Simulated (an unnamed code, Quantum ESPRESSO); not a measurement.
# Band edges of 1T-GeClBr, 1 layer under strain, part 2 of 2

Wanted: deformation of the bands of 1T-GeClBr, 1 layer, driven from Python.

Quantum ESPRESSO 7.5; plane-wave DFT, PBE, GBRV ultrasoft pseudopotentials; geometry by the unnamed code with PAW datasets.

So far: The starting structure; Geometry from the unnamed code.

**3. The script**

Under ESM bc1 levels count from the vacuum, or from the mean of the two vacuum levels where the sheet has a dipole, so band edges at unlike strains can be compared.

Level of this step: plane-wave DFT, PBE, GBRV ultrasoft pseudopotentials (Quantum ESPRESSO 7.5).

run.py

```python
import json
import numpy as np
from ase import Atoms
from ase.calculators.espresso import Espresso, EspressoProfile

profile = EspressoProfile(command='mpirun -n 2 pw.x -nk 2', pseudo_dir='../pseudo')
pseudopotentials = {'Br': 'br_pbe_v1.4.uspp.F.UPF', 'Cl': 'cl_pbe_v1.4.uspp.F.UPF', 'Ge': 'ge_pbe_v1.4.uspp.F.UPF'}
system = {'ecutwfc': 40, 'ecutrho': 200, 'occupations': 'smearing', 'smearing': 'fd', 'degauss': 0.002}


def calculator(name, kpts, **extra):
    data = dict(control=dict(tprnfor=True, verbosity='high', disk_io='none'),
                system=system | extra,
                electrons=dict(conv_thr=1e-09, mixing_beta=0.4, mixing_mode='plain',
                               electron_maxstep=100))
    return Espresso(profile=profile, directory=name, pseudopotentials=pseudopotentials, kpts=kpts, input_data=data)


def centre(atoms):
    z = atoms.positions[:, 2]
    atoms.positions[:, 2] -= (z.max() + z.min()) / 2  # ESM wants the slab about z = 0
    return atoms

sheet = Atoms(
    ['Br', 'Ge', 'Cl'],
    scaled_positions=[
        [0.6666666667, 0.3333333333, 0.4139794463],
        [0.0000000000, 0.0000000000, 0.5070128545],
        [0.3333333333, 0.6666666667, 0.5876145308]],
    cell=[
        [4.005049023564, 0.000000000000, 0.000000000000],
        [-2.002524511782, 3.468474197808, 0.000000000000],
        [0.000000000000, 0.000000000000, 17.684493898200]],
    pbc=True)

rows = []
for strain in [-0.03, -0.015, 0.0, 0.015, 0.03]:
    atoms = sheet.copy()
    atoms.set_cell(sheet.cell.array * [[1 + strain], [1 + strain], [1]], scale_atoms=True)
    atoms = centre(atoms)
    atoms.calc = calculator(f's{strain:+.3f}', (12, 12, 1), assume_isolated='esm', esm_bc='bc1', nbnd=18)
    energy = atoms.get_potential_energy()
    levels = np.array([atoms.calc.get_eigenvalues(kpt=i) for i in range(len(atoms.calc.get_ibz_k_points()))])
    top, bottom = levels[:, 13].max(), levels[:, 14].min()
    direct = (levels[:, 14] - levels[:, 13]).min()
    rows.append([strain, energy, top, bottom, direct])
    print(f'strain {strain:+.3f}: E = {energy:.5f} eV, valence top {top:.3f}, conduction bottom {bottom:.3f}, '
          f'gap {bottom - top:.3f}, least direct gap {direct:.3f} eV')

x, energy, top, bottom, direct = np.array(rows).T
area = np.linalg.norm(np.cross(*sheet.cell[:2]))
stiffness = np.polyfit(x, energy, 2)[0] / area * 16.0218  # C11 + C12, heights clamped
print(f'valence and conduction edges move by {np.polyfit(x, top, 1)[0]:.2f} and {np.polyfit(x, bottom, 1)[0]:.2f} eV per unit biaxial strain')
print(f'C11 + C12 with clamped heights: {stiffness:.1f} N/m')
json.dump(dict(rows=rows, stiffness=stiffness), open('result.json', 'w'))
```

Command:

```
$ OMP_NUM_THREADS=1 python run.py
```

The log of the run:

```text
strain -0.030: E = -3999.17269 eV, valence top -6.578, conduction bottom -4.031, gap 2.546, least direct gap 3.092 eV
strain -0.015: E = -3999.20630 eV, valence top -6.725, conduction bottom -4.178, gap 2.547, least direct gap 3.090 eV
strain +0.000: E = -3999.21699 eV, valence top -6.847, conduction bottom -4.316, gap 2.531, least direct gap 3.081 eV
strain +0.015: E = -3999.20707 eV, valence top -6.948, conduction bottom -4.444, gap 2.504, least direct gap 3.065 eV
strain +0.030: E = -3999.17863 eV, valence top -7.044, conduction bottom -4.565, gap 2.480, least direct gap 3.042 eV
valence and conduction edges move by -7.71 and -8.89 eV per unit biaxial strain
C11 + C12 with clamped heights: 53.0 N/m
```

The input that ASE wrote for the first run, and its log:

```
&CONTROL
   verbosity        = 'high'
   tprnfor          = .true.
   disk_io          = 'none'
   pseudo_dir       = '../pseudo'
/
&SYSTEM
   nbnd             = 18
   ecutwfc          = 40
   ecutrho          = 200
   occupations      = 'smearing'
   degauss          = 0.002
   smearing         = 'fd'
   assume_isolated  = 'esm'
   esm_bc           = 'bc1'
   ntyp             = 3
   nat              = 3
   ibrav            = 0
/
&ELECTRONS
   electron_maxstep = 100
   conv_thr         = 1e-09
   mixing_mode      = 'plain'
   mixing_beta      = 0.4
/
&IONS
/
&CELL
/
&FCP
/
&RISM
/
ATOMIC_SPECIES
Br 79.904 br_pbe_v1.4.uspp.F.UPF
Ge 72.63 ge_pbe_v1.4.uspp.F.UPF
Cl 35.45 cl_pbe_v1.4.uspp.F.UPF

K_POINTS automatic
12 12 1  0 0 0

CELL_PARAMETERS angstrom
3.88489755285708 0.00000000000000 0.00000000000000
-1.94244877642854 3.36441997187376 0.00000000000000
0.00000000000000 0.00000000000000 17.68449389820000

ATOMIC_POSITIONS angstrom
Br 1.9424487766 1.1214733238 -1.5353242962  
Ge 0.0000000000 0.0000000000 0.1099244435  
Cl -0.0000000002 2.2429466480 1.5353242962
```

```text
Program PWSCF v.7.5 starts
[citation notice left out]

     Parallel version (MPI & OpenMP), running on       2 processor cores
     Number of MPI processes:                 2
     Threads/MPI process:                     1

     MPI processes distributed on     1 nodes
[... 1 line left out ...]

Warning: card &CELL ignored
Warning: card &FCP ignored
Warning: card &RISM ignored

     Current dimensions of program PWSCF are:
     Max number of different atomic species (ntypx) = 10
     Max number of k-points (npk) =  40000
     Max angular momentum in pseudopotentials (lmaxx) =  4
     Message from routine setup:
     using ibrav=0 with symmetry is DISCOURAGED, use correct ibrav instead

     K-points division:     npool     =       2
     Subspace diagonalization in iterative solution of the eigenvalue problem:
     a serial algorithm will be used

     G-vector sticks info
     --------------------
     sticks:   dense  smooth     PW     G-vecs:    dense   smooth      PW
     Sum         745     595    169                74575    53265    8509

     Using Slab Decomposition

     bravais-lattice index     =            0
     lattice parameter (alat)  =       7.3414  a.u.
     unit-cell volume          =    1559.8363 (a.u.)^3
     number of atoms/cell      =            3
     number of atomic types    =            3
     number of electrons       =        28.00
     number of Kohn-Sham states=           18
     kinetic-energy cutoff     =      40.0000  Ry
     charge density cutoff     =     200.0000  Ry
     scf convergence threshold =      1.0E-09
     mixing beta               =       0.4000
     number of iterations used =            8  plain     mixing
     Exchange-correlation=  SLA  PW   PBX  PBC
                           (   1   4   3   4   0   0   0)

     Effective Screening Medium Method
     =================================
     Boundary Conditions: Vacuum-Slab-Vacuum
     total charge in unit cell        =   0.0000
     grid points for fit at edges     =        4

[... 10 lines left out ...]
     PseudoPot. # 1 for Br read from file:
     ../pseudo/br_pbe_v1.4.uspp.F.UPF
     Pseudo is Ultrasoft + core correction, Zval =  7.0
     Generated by new atomic code, or converted to UPF format
     Using radial grid of  879 points,  6 beta functions with:
                l(1) =   0
                l(2) =   0
                l(3) =   1
                l(4) =   1
                l(5) =   2
                l(6) =   2
     Q(r) pseudized with  8 coefficients,  rinner =    1.100   1.100   1.100
                                                       1.100   1.100

     PseudoPot. # 2 for Ge read from file:
     ../pseudo/ge_pbe_v1.4.uspp.F.UPF
     Pseudo is Ultrasoft + core correction, Zval = 14.0
     Generated by new atomic code, or converted to UPF format
     Using radial grid of  873 points,  6 beta functions with:
                l(1) =   0
[... 464 lines left out ...]

          k = 0.0000 0.0000 0.0000 (  6685 PWs)   bands (ev):

   -30.4807 -30.4807 -30.4777 -30.4747 -30.4747 -21.4478 -20.7437 -13.2406
    -8.6758  -8.6758  -8.5129  -7.7937  -7.7937  -7.1235  -4.0313  -2.7084
    -2.7084  -0.6271

     occupation numbers
     1.0000   1.0000   1.0000   1.0000   1.0000   1.0000   1.0000   1.0000
     1.0000   1.0000   1.0000   1.0000   1.0000   1.0000   0.0000   0.0000
     0.0000   0.0000

[... 144 lines left out ...]

     the Fermi energy is    -5.0196 ev

!    total energy              =    -293.93379685 Ry
     estimated scf accuracy    <          1.8E-10 Ry
     smearing contrib. (-TS)   =       0.00000000 Ry
     internal energy E=F+TS    =    -293.93379685 Ry

     The total energy is F=E-TS. E is the sum of the following terms:
     one-electron contribution =     398.91377615 Ry
     hartree contribution      =    -192.32459261 Ry
     xc contribution           =     -93.75459279 Ry
     ewald contribution        =    -406.76838760 Ry

     convergence has been achieved in  17 iterations

     negative rho (up, down):  1.499E-02 0.000E+00

     Forces acting on atoms (cartesian axes, Ry/au):

     atom    1 type  1   force =     0.00000000    0.00000000   -0.01198014
     atom    2 type  2   force =     0.00000000    0.00000000   -0.00037975
     atom    3 type  3   force =     0.00000000    0.00000000    0.01235601
     The non-local contrib.  to forces
     atom    1 type  1   force =     0.00000000   -0.00000000   -0.02149649
     atom    2 type  2   force =     0.00000000   -0.00000000   -0.02356715
     atom    3 type  3   force =     0.00000000    0.00000000   -0.15305802
     The ionic contribution  to forces
     atom    1 type  1   force =    -0.00000000    0.00000000  -36.36065745
     atom    2 type  2   force =    -0.00000000   -0.00000000    1.32688310
     atom    3 type  3   force =     0.00000000   -0.00000000   35.03377435
     The local contribution  to forces
     atom    1 type  1   force =    -0.00000000    0.00000000   36.39041541
     atom    2 type  2   force =     0.00000000    0.00000000   -1.30364225
     atom    3 type  3   force =     0.00000000   -0.00000000  -34.87160055
     The core correction contribution to forces
     atom    1 type  1   force =     0.00000000   -0.00000000   -0.02023564
     atom    2 type  2   force =     0.00000000   -0.00000000   -0.00004665
     atom    3 type  3   force =    -0.00000000    0.00000000    0.00327060
     The Hubbard contrib.    to forces
     atom    1 type  1   force =     0.00000000    0.00000000    0.00000000
     atom    2 type  2   force =     0.00000000    0.00000000    0.00000000
     atom    3 type  3   force =     0.00000000    0.00000000    0.00000000
     The SCF correction term to forces
     atom    1 type  1   force =    -0.00000000    0.00000000   -0.00000596
     atom    2 type  2   force =     0.00000000    0.00000000   -0.00000680
     atom    3 type  3   force =     0.00000000   -0.00000000   -0.00003037

     Total force =     0.017214     Total SCF correction =     0.000032
     Message from routine punch:
     Nothing written, as per user request (disk_io='none')

[... 1 line left out ...]

[... 1 line left out ...]

[... 1 line left out ...]

[... 3 lines left out ...]

[... 1 line left out ...]

[... 2 lines left out ...]

[... 1 line left out ...]

[... 1 line left out ...]

=------------------------------------------------------------------------------=
   JOB DONE.
=------------------------------------------------------------------------------=
```

Numbers from this step:

- biaxial stiffness: 52.99 N/m

Band edge from the vacuum level against biaxial strain:

```csv
biaxial strain (%),valence top (eV),conduction bottom (eV)
-3.00,-6.58,-4.03
-1.50,-6.73,-4.18
0.00,-6.85,-4.32
1.50,-6.95,-4.44
3.00,-7.04,-4.56
```

Gap against biaxial strain:

```csv
biaxial strain (%),on the mesh (eV),least direct (eV)
-3.00,2.55,3.09
-1.50,2.55,3.09
0.00,2.53,3.08
1.50,2.50,3.06
3.00,2.48,3.04
```

Energy over the lowest against biaxial strain:

```csv
biaxial strain (%),energy over the lowest (meV)
-3.00,44.3
-1.50,10.7
0.00,0
1.50,9.92
3.00,38.4
```

**4. Running the series: RPBE, GBRV ultrasoft**

Level of this step: plane-wave DFT, RPBE, GBRV ultrasoft pseudopotentials made under PBE (Quantum ESPRESSO 7.5). input_dft overrides the functional of the files.

run.py, as its differences from the input of step 3:

```diff
@@ -7,3 +7,3 @@
 pseudopotentials = {'Br': 'br_pbe_v1.4.uspp.F.UPF', 'Cl': 'cl_pbe_v1.4.uspp.F.UPF', 'Ge': 'ge_pbe_v1.4.uspp.F.UPF'}
-system = {'ecutwfc': 40, 'ecutrho': 200, 'occupations': 'smearing', 'smearing': 'fd', 'degauss': 0.002}
+system = {'ecutwfc': 40, 'ecutrho': 200, 'input_dft': 'rpbe', 'occupations': 'smearing', 'smearing': 'fd', 'degauss': 0.002}
```

Command:

```
$ OMP_NUM_THREADS=1 python run.py
```

The log of the run:

```text
strain -0.030: E = -4002.14152 eV, valence top -6.484, conduction bottom -3.848, gap 2.635, least direct gap 3.164 eV
strain -0.015: E = -4002.20084 eV, valence top -6.634, conduction bottom -3.997, gap 2.637, least direct gap 3.164 eV
strain +0.000: E = -4002.23648 eV, valence top -6.756, conduction bottom -4.137, gap 2.619, least direct gap 3.158 eV
strain +0.015: E = -4002.25080 eV, valence top -6.860, conduction bottom -4.268, gap 2.592, least direct gap 3.144 eV
strain +0.030: E = -4002.24589 eV, valence top -6.960, conduction bottom -4.391, gap 2.568, least direct gap 3.122 eV
valence and conduction edges move by -7.85 and -9.05 eV per unit biaxial strain
C11 + C12 with clamped heights: 54.8 N/m
```

Read from the output:

- biaxial stiffness: 54.84 N/m

Table of band edge from the vacuum level by biaxial strain:

```csv
biaxial strain (%),valence top (eV),conduction bottom (eV)
-3.00,-6.48,-3.85
-1.50,-6.63,-4.00
0.00,-6.76,-4.14
1.50,-6.86,-4.27
3.00,-6.96,-4.39
```

The gap by biaxial strain:

```csv
biaxial strain (%),on the mesh (eV),least direct (eV)
-3.00,2.64,3.16
-1.50,2.64,3.16
0.00,2.62,3.16
1.50,2.59,3.14
3.00,2.57,3.12
```

Table of energy over the lowest by biaxial strain:

```csv
biaxial strain (%),energy over the lowest (meV)
-3.00,109
-1.50,50.0
0.00,14.3
1.50,0
3.00,4.91
```

**5. Running the series, with ecutwcf = 40**

One more run, with a changed input.

Level of this step: plane-wave DFT, PBE, GBRV ultrasoft pseudopotentials (Quantum ESPRESSO 7.5).

run.py, as its differences from the input of step 3:

```diff
@@ -7,3 +7,3 @@
 pseudopotentials = {'Br': 'br_pbe_v1.4.uspp.F.UPF', 'Cl': 'cl_pbe_v1.4.uspp.F.UPF', 'Ge': 'ge_pbe_v1.4.uspp.F.UPF'}
-system = {'ecutwfc': 40, 'ecutrho': 200, 'occupations': 'smearing', 'smearing': 'fd', 'degauss': 0.002}
+system = {'ecutwfc': 40, 'ecutrho': 200, 'occupations': 'smearing', 'smearing': 'fd', 'degauss': 0.002, 'ecutwcf': 40}
 
@@ -14,3 +14,3 @@
                 electrons=dict(conv_thr=1e-09, mixing_beta=0.4, mixing_mode='plain',
-                               electron_maxstep=100))
+                               electron_maxstep=60))
     return Espresso(profile=profile, directory=name, pseudopotentials=pseudopotentials, kpts=kpts, input_data=data)
@@ -36,3 +36,3 @@
 rows = []
-for strain in [-0.03, -0.015, 0.0, 0.015, 0.03]:
+for strain in [-0.03, -0.015, 0.0]:
     atoms = sheet.copy()
```

Command:

```
$ OMP_NUM_THREADS=1 python run.py
```

The log of the run:

```text
subprocess.CalledProcessError: the calculator's command failed
```

The input that ASE wrote for the run that failed, and its log:

```
&CONTROL
   verbosity        = 'high'
   tprnfor          = .true.
   disk_io          = 'none'
   pseudo_dir       = '../pseudo'
/
&SYSTEM
   nbnd             = 18
   ecutwfc          = 40
   ecutrho          = 200
   occupations      = 'smearing'
   degauss          = 0.002
   smearing         = 'fd'
   assume_isolated  = 'esm'
   esm_bc           = 'bc1'
   ecutwcf          = 40
   ntyp             = 3
   nat              = 3
   ibrav            = 0
/
&ELECTRONS
   electron_maxstep = 60
   conv_thr         = 1e-09
   mixing_mode      = 'plain'
   mixing_beta      = 0.4
/
&IONS
/
&CELL
/
&FCP
/
&RISM
/
ATOMIC_SPECIES
Br 79.904 br_pbe_v1.4.uspp.F.UPF
Ge 72.63 ge_pbe_v1.4.uspp.F.UPF
Cl 35.45 cl_pbe_v1.4.uspp.F.UPF

K_POINTS automatic
12 12 1  0 0 0

CELL_PARAMETERS angstrom
3.88489755285708 0.00000000000000 0.00000000000000
-1.94244877642854 3.36441997187376 0.00000000000000
0.00000000000000 0.00000000000000 17.68449389820000

ATOMIC_POSITIONS angstrom
Br 1.9424487766 1.1214733238 -1.5353242962  
Ge 0.0000000000 0.0000000000 0.1099244435  
Cl -0.0000000002 2.2429466480 1.5353242962
```

```text
Program PWSCF v.7.5 starts
[citation notice left out]

     Parallel version (MPI & OpenMP), running on       2 processor cores
     Number of MPI processes:                 2
     Threads/MPI process:                     1

     MPI processes distributed on     1 nodes
[... 1 line left out ...]

 %%%%%%%%%%%%%%%%%%%%%%%%%%%%%%%%%%%%%%%%%%%%%%%%%%%%%%%%%%%%%%%%%%%%%%%%%%%%%%
     Error in routine  read_namelists (1):
      bad line in namelist &system: "   ecutwcf          = 40" (error could be in the previous line)
 %%%%%%%%%%%%%%%%%%%%%%%%%%%%%%%%%%%%%%%%%%%%%%%%%%%%%%%%%%%%%%%%%%%%%%%%%%%%%%

     stopping ...
```

The run ended with an error.

A key was misspelt on purpose.

The namelist reader stops at a key that the namelist doesn't hold; the line has to be put right or, where the proper key already stands in the input, deleted.

**6. A check by hand**

Under equal strain ε in the plane, E = A (C11 + C12) ε². From the points at ±1.5 %: d²E/dε² = (10.69 + 9.92 − 2 × 0.00) meV / 0.015² = 92 eV, and 92/(2 × 13.891 Å²) × 16.02 = 53 N/m.

**7. Summary of results**

| Property | Result |
| --- | --- |
| C11 + C12, heights clamped, PBE, GBRV ultrasoft | 53 N/m |
| gap on the mesh at zero strain, PBE, GBRV ultrasoft | 2.53 eV |
| valence top below the mean of the two vacuum levels at zero strain, PBE, GBRV ultrasoft | 6.85 eV |
| shift of the valence top per unit biaxial strain, PBE, GBRV ultrasoft | -7.7 eV |
| shift of the conduction bottom per unit biaxial strain, PBE, GBRV ultrasoft | -8.9 eV |
| C11 + C12, heights clamped, RPBE, GBRV ultrasoft (made under PBE) | 55 N/m |
| gap on the mesh at zero strain, RPBE, GBRV ultrasoft (made under PBE) | 2.62 eV |
| valence top below the mean of the two vacuum levels at zero strain, RPBE, GBRV ultrasoft (made under PBE) | 6.76 eV |
| shift of the valence top per unit biaxial strain, RPBE, GBRV ultrasoft (made under PBE) | -7.9 eV |
| shift of the conduction bottom per unit biaxial strain, RPBE, GBRV ultrasoft (made under PBE) | -9.0 eV |

What this shows: The sheet's biaxial stiffness comes to 53 N/m and its gap at zero strain to 2.53 eV (PBE, GBRV ultrasoft). From −3 % to +3 % the gap on the mesh goes from 2.55 to 2.48 eV; it is indirect at every strain. Heights are clamped under strain, which makes a sheet with several atomic planes too stiff. Zero strain is the PBE cell; under RPBE the energy is lowest near +1.8 %, so its stiffness is taken away from its own minimum. Semilocal gaps are too small. The sheet carries a dipole, so the two faces have unlike vacuum levels and the zero lies between them. Spin-orbit coupling is left out; depending on the atoms that carry the levels of interest, it can split and shift them by tens to hundreds of meV.

[Logs are printed without paths, hosts, clocks, repeated set-up lines and the standing remarks that a program may print on its own settings, such as how far it seeks lower states.]

[Hosts, paths, dates, database ids (printed as entryN), source tags and the programs' standing remarks are cut or masked in the printed files.]

[Maps of the electrostatic potential energy from the unnamed code leave out the sawtooth potential of an applied field or a dipole correction, so their vacuum need not be flat; planar profiles and work functions include it.]
